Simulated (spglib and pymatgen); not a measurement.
```
CELL_PARAMETERS angstrom
      2.97414     1.71712     6.38226
     -2.97414     1.71712     6.38226
      0.00000    -3.43425     6.38226
ATOMIC_POSITIONS crystal
  Ti 0.50000 0.50000 0.50000
  Ti 0.16733 0.16733 0.16733
  Ti 0.83267 0.83267 0.83267
  Ag 0.00000 0.00000 0.00000
  S  0.57031 0.24505 0.90752
  S  0.42969 0.75495 0.09248
  S  0.90752 0.57031 0.24505
  S  0.09248 0.42969 0.75495
  S  0.24505 0.90752 0.57031
  S  0.75495 0.09248 0.42969
```

**Question.** Compute the reciprocal basis b1, b2, b3 (a_i·b_j = 2π δ_ij).

**Answer.** rows in 1/Å:
```
 1.0563   0.6099   0.3282
-1.0563   0.6099   0.3282
 0.0000  -1.2197   0.3282
```

Zone volume 1.268 Å⁻³.

**Question.** Reduce the Γ-centred 5×5×5 Monkhorst–Pack mesh by symmetry and time reversal: how many points are left?

**Answer.** 23 of 125.

Coordinates from mp-1217143 of the Materials Project (computed, not measured). Worked out with spglib and pymatgen to 0.01 Å.
